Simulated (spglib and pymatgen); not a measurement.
An unreduced description of a crystal follows.

```
CELL_PARAMETERS angstrom
     -2.06126    -1.19007    33.91053
      0.00000    -2.38014    16.95526
      0.00000     4.76028    16.95526
ATOMIC_POSITIONS crystal
  Cd 0.89622 0.75952 0.00193
  Se 0.89622 0.65452 0.94943
  Se 0.89622 0.06198 0.15317
  Se 0.89622 0.47005 0.35720
  Se 0.89622 0.26552 0.75493
  Se 0.89622 0.85865 0.55150
  Zn 0.89622 0.56745 0.40590
  Zn 0.89622 0.95645 0.60040
  Zn 0.89622 0.36332 0.80383
  Zn 0.89622 0.16018 0.20227
```

Q: What is the symmetry of this crystal? Give space group, standard cell and sites.

A: Trigonal, point group 3m, Pearson symbol hR10; the primitive cell holds 10 atoms. Sites, in one of the equivalent choices of origin:

Space group R3m, hexagonal axes (No. 160); a = 4.123 Å, b = 4.123 Å, c = 50.866 Å, α = 90.00°, β = 90.00°, γ = 120.00°

```json
[
 {"atom": "Zn", "site": "3a", "symmetry": "3m", "x": "0.0000", "y": "0.0000", "z": "0.4026"},
 {"atom": "Zn", "site": "3a", "symmetry": "3m", "x": "0.0000", "y": "0.0000", "z": "0.8008"},
 {"atom": "Zn", "site": "3a", "symmetry": "3m", "x": "0.0000", "y": "0.0000", "z": "0.1992"},
 {"atom": "Zn", "site": "3a", "symmetry": "3m", "x": "0.0000", "y": "0.0000", "z": "0.5971"},
 {"atom": "Cd", "site": "3a", "symmetry": "3m", "x": "0.0000", "y": "0.0000", "z": "0.0011"},
 {"atom": "Se", "site": "3a", "symmetry": "3m", "x": "0.0000", "y": "0.0000", "z": "0.0536"},
 {"atom": "Se", "site": "3a", "symmetry": "3m", "x": "0.0000", "y": "0.0000", "z": "0.4515"},
 {"atom": "Se", "site": "3a", "symmetry": "3m", "x": "0.0000", "y": "0.0000", "z": "0.8499"},
 {"atom": "Se", "site": "3a", "symmetry": "3m", "x": "0.0000", "y": "0.0000", "z": "0.2481"},
 {"atom": "Se", "site": "3a", "symmetry": "3m", "x": "0.0000", "y": "0.0000", "z": "0.6458"}
]
```

Coordinates from mp-1215652 of the Materials Project (computed, not measured). Analysis: spglib and pymatgen, 0.01 Å.
